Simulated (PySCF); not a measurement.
Gas-phase reaction: HF + 2 BH₂ → BH₂F + BH₃

Method: PySCF energies (xtb for GFN2) plus ideal-gas RRHO corrections (1 bar). S°(298 K) at PBE0/def2-TZVP differs from the NASA 1993 table for BH₂ (+14 J/mol/K); whether the harmonic model or the table's entry is off was not settled. † marks an energy on the PBE0/def2-TZVP geometry and frequencies; other levels use their own. MP2 freezes the core. 6-31G* has spherical d functions here. Open shells (unrestricted): BH₂ (multiplicity 2); the rest are closed-shell singlets. GFN2 has no spin-polarisation term. B3LYP is the form with VWN-RPA correlation. BH₂F: computed as isolated molecules; such fragments, hydroxides, amides, oligomers or adducts are transient or little studied in the gas. MP2 isn't extrapolated to the basis-set limit; its ΔH°(298 K) is -592.2 kJ in def2-SVP and -577.0 kJ in def2-TZVPP. The harmonic model lacks anharmonicity and excited electronic states, which grow with temperature; levels with a mode under 35 cm⁻¹ are left out.

```csv
level,"ΔE electronic, kJ","ΔH°(298 K), kJ","ΔS°(298 K), J/K","ΔG°(1200 K), kJ"
B3LYP/6-31G*,-659,-638,-151,-446
BLYP/def2-TZVP†,-597,-578,-151,-387
GFN2-xTB,-741,-723,-150,-534
HF/def2-TZVP†,-513,-494,-151,-303
M06-2X/def2-TZVP†,-608,-590,-151,-399
MP2/def2-TZVPP†,-596,-577,-151,-386
PBE/def2-SVP,-629,-610,-151,-419
LDA/def2-TZVP†,-653,-634,-151,-444
```
ΔH° is lowest at GFN2-xTB and highest at HF/def2-TZVP†. No reference value is set beside these.
